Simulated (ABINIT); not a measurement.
Planning a run of ABINIT 10.8.3 on KBr (Pm-3m). The input:

```
acell 3*1.0 Angstrom
rprim 
  4.043499000000 0.000000000000 0.000000000000
  0.000000000000 4.043499000000 0.000000000000
  0.000000000000 0.000000000000 4.043499000000
ntypat 2
znucl 19 35
natom 2
typat 1 2
xred 
  0.000000000000 0.000000000000 0.000000000000
  0.500000000000 0.500000000000 0.500000000000
pp_dirpath "pseudos"
pseudos "K.upf, Br.upf"
ecut 32
iscf -2
irdden 1
kptopt 0
nkpt 50
kpt 
  0.00000000 0.00000000 0.00000000
  0.00000000 0.06250000 0.00000000
  0.00000000 0.12500000 0.00000000
  0.00000000 0.18750000 0.00000000
  0.00000000 0.25000000 0.00000000
  0.00000000 0.31250000 0.00000000
  0.00000000 0.37500000 0.00000000
  0.00000000 0.43750000 0.00000000
  0.00000000 0.50000000 0.00000000
  0.06250000 0.50000000 0.00000000
  0.12500000 0.50000000 0.00000000
  0.18750000 0.50000000 0.00000000
  0.25000000 0.50000000 0.00000000
  0.31250000 0.50000000 0.00000000
  0.37500000 0.50000000 0.00000000
  0.43750000 0.50000000 0.00000000
  0.50000000 0.50000000 0.00000000
  0.43750000 0.43750000 0.00000000
  0.37500000 0.37500000 0.00000000
  0.31250000 0.31250000 0.00000000
  0.25000000 0.25000000 0.00000000
  0.18750000 0.18750000 0.00000000
  0.12500000 0.12500000 0.00000000
  0.06250000 0.06250000 0.00000000
  0.00000000 0.00000000 0.00000000
  0.06250000 0.06250000 0.06250000
  0.12500000 0.12500000 0.12500000
  0.18750000 0.18750000 0.18750000
  0.25000000 0.25000000 0.25000000
  0.31250000 0.31250000 0.31250000
  0.37500000 0.37500000 0.37500000
  0.43750000 0.43750000 0.43750000
  0.50000000 0.50000000 0.50000000
  0.43750000 0.50000000 0.43750000
  0.37500000 0.50000000 0.37500000
  0.31250000 0.50000000 0.31250000
  0.25000000 0.50000000 0.25000000
  0.18750000 0.50000000 0.18750000
  0.12500000 0.50000000 0.12500000
  0.06250000 0.50000000 0.06250000
  0.00000000 0.50000000 0.00000000
  0.50000000 0.50000000 0.50000000
  0.50000000 0.50000000 0.43750000
  0.50000000 0.50000000 0.37500000
  0.50000000 0.50000000 0.31250000
  0.50000000 0.50000000 0.25000000
  0.50000000 0.50000000 0.18750000
  0.50000000 0.50000000 0.12500000
  0.50000000 0.50000000 0.06250000
  0.50000000 0.50000000 0.00000000
istwfk *1
nband 15
nbdbuf 2
tolwfr 1e-08
nstep 40
prtwf 0
prtvol 0
indata_prefix "in"
outdata_prefix "out"
tmpdata_prefix "tmp"
```

```sh
OMP_NUM_THREADS=1 mpirun -n 4 abinit run.abi > log
```

Question: Estimate wall time and host memory on 4 MPI ranks of Arm Neoverse V1, shared host.

It took 16 s; on shared hardware allow 8 s to 32 s. Peak host memory was 0.29 GiB.

[Paths, hosts, dates, memory and timing lines, banners, echoed tables and standing remarks are left out of the program output.]

[Logs are printed without paths, hosts, clocks, repeated set-up lines and the standing remarks that a program may print on its own settings, such as how far it seeks lower states.]

[Runs of the session that timed out or met a known fault of the program may be left out.]

[Hosts, paths, dates, database ids (printed as entryN), source tags and the programs' standing remarks are cut or masked in the printed files.]

[G0W0 gaps are taken among the corrected bands and points alone; a level outside them can change the order at an edge.]

[Where the unnamed code stands beside ABINIT at settings called matched, ABINIT's density can come from a denser mesh and the files from another edition; pairs whose starting gaps differed by over 0.03 eV were left out, so agreement reads better than it is.]
